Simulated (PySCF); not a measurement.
C4H4BrF, SMILES CC(Br)=C=CF.

Geometry: r2SCAN-D4/def2-SVP. The structure was generated by enumeration, and PubChem lists no compound with its InChIKey, so it may never have been made.

The numbers are results of PBE/def2-TZVP in PySCF, not measurements.

```yaml
total_energy: -2828.18222 hartree
highest_occupied_level: -6.40 eV
lowest_empty_level: -2.00 eV
orbital_gap: 4.40 eV
dipole_moment: 1.92 D
quadrupole, principal values (traceless, Buckingham form, about the centre of nuclear charge): -7.49, 2.58, 4.91 D·Å
mean_static_polarisability: 75.9 bohr³ (11.24 Å³)
polarisability_principal_values: 48.7, 67.0, 112.0 bohr³
```
